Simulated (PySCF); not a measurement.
Gas-phase reaction: 2 GaOH = Ga2O + 2 H + O

Energies from PySCF (xtb for GFN2), thermal terms from the rigid-rotor harmonic-oscillator model, ideal gas at 1 bar. † marks an energy on the PBE0/def2-TZVP geometry and frequencies; other levels use their own. MP2 freezes the core. Open shells (unrestricted): H (multiplicity 2), O (multiplicity 3); the rest are closed-shell singlets. GFN2 has no spin-polarisation term. Spin-orbit splitting is ignored; it lowers the true energy and changes the entropy of O. Ga: all electrons, no relativistic terms. GaOH: computed as isolated molecules; such fragments, hydroxides, amides, oligomers or adducts are transient or little studied in the gas. MP2 isn't extrapolated to the basis-set limit. Warning, point group unlike the PBE0 one: GaOH (GFN2-xTB).

MP2/def2-SVP† gives ΔH°(298 K) = 804 kJ.

### Question
What do LDA/def2-TZVP†, GFN2-xTB, MP2/def2-TZVPP† give?

### Answer
LDA/def2-TZVP†: 1027 kJ; GFN2-xTB: 1401 kJ; MP2/def2-TZVPP†: 874 kJ. For scale, ΔH°(298 K) is 804 kJ at this level, 882 kJ at ωB97M-V/def2-TZVP†, and runs from 520 to 1401 kJ over the 18 levels computed.
